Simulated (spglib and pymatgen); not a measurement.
## CaRhO3 in Cmcm

Space group Cmcm (No. 63); a = 3.113 Å, b = 9.802 Å, c = 7.298 Å, α = 90.00°, β = 90.00°, γ = 90.00°

```json
[
 {"atom": "Ca", "site": "4c", "symmetry": "m2m", "x": "0.0000", "y": "0.2502", "z": "0.2500"},
 {"atom": "Rh", "site": "4a", "symmetry": "2/m..", "x": "0.0000", "y": "0.0000", "z": "0.0000"},
 {"atom": "O", "site": "4c", "symmetry": "m2m", "x": "0.0000", "y": "0.0755", "z": "0.7500"},
 {"atom": "O", "site": "8f", "symmetry": "m..", "x": "0.0000", "y": "0.6266", "z": "0.0522"}
]
```

All Ca atoms are moved by 0.15 Å along [110], the rest is kept.

Which space group has the crystal after this change?

Monoclinic, point group m (order 2, from 8), Pearson symbol mP10. Sites in one of the equivalent settings:

Space group Pm (No. 6); a = 3.113 Å, b = 7.298 Å, c = 5.142 Å, α = 90.00°, β = 107.62°, γ = 90.00°

```tsv
atom	site	symmetry	x	y	z
Ca	1a	m	0.2502	0.0000	0.5295
Ca	1b	m	0.7498	0.5000	0.5289
Rh	2c	1	0.0000	0.2500	0.0000
O	1a	m	0.9245	0.0000	0.8490
O	1b	m	0.0755	0.5000	0.1510
O	2c	1	0.6266	0.1978	0.2532
O	2c	1	0.3734	0.3022	0.7468
```

Structure: Materials Project mp-1078659, relaxed with DFT. (spglib and pymatgen; tolerance 0.01 Å.)
